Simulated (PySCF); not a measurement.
PySCF job for C2H3BF2O, SMILES FB1OC[C@H]1F, HF/pcSseg-1. Geometry: B3LYP-D3(BJ)/def2-SVP. The structure was generated by enumeration; whether it is a known compound was not checked.

```python
import numpy as np
from pyscf import gto, scf, dft
from pyscf.prop.nmr import rhf as nmr

mol = gto.M(
    atom='''
    F     1.99896330   -0.26619526    0.36539868
    B     0.72744491   -0.31590245    0.03584100
    O    -0.06510508   -1.41995384    0.05511657
    C    -1.23548997   -0.61640844   -0.31968009
    C    -0.41440047    0.68183059   -0.47548599
    F    -0.79896811    1.72127896    0.34426432
    H    -1.70437004   -1.02398323   -1.22793301
    H    -1.96003599   -0.56931609    0.50677499
    H    -0.35259201    1.04415609   -1.51494994
    ''',
    basis='pcSseg-1',
    charge=0,
    spin=0,
    max_memory=1600,
    verbose=3,
)
mf = scf.RHF(mol)
mf.conv_tol = 1e-10
mf.max_cycle = 100
mf.kernel()
n = nmr.NMR(mf)
n.verbose = 2
n.max_cycle_cphf = 60
sigma = n.kernel()
print('atom   isotropic/ppm   span/ppm')
for i, s in enumerate(sigma):
    w = np.linalg.eigvalsh((s + s.T) / 2)
    print(f'{mol.atom_symbol(i):2s}{i + 1:3d} {w.mean():14.3f} {w[2] - w[0]:11.3f}')
```

Log of the run:

```
converged SCF energy = -375.925109153823
atom   isotropic/ppm   span/ppm
F   1        300.030     196.149
B   2         85.778      28.190
O   3        181.792     311.637
C   4        124.107      47.807
C   5        114.083      81.919
F   6        456.149     106.464
H   7         27.359       7.920
H   8         27.251       6.329
H   9         26.891       7.108
```

Self-consistency was reached.

Cost: about 23 core-seconds (a rough figure).
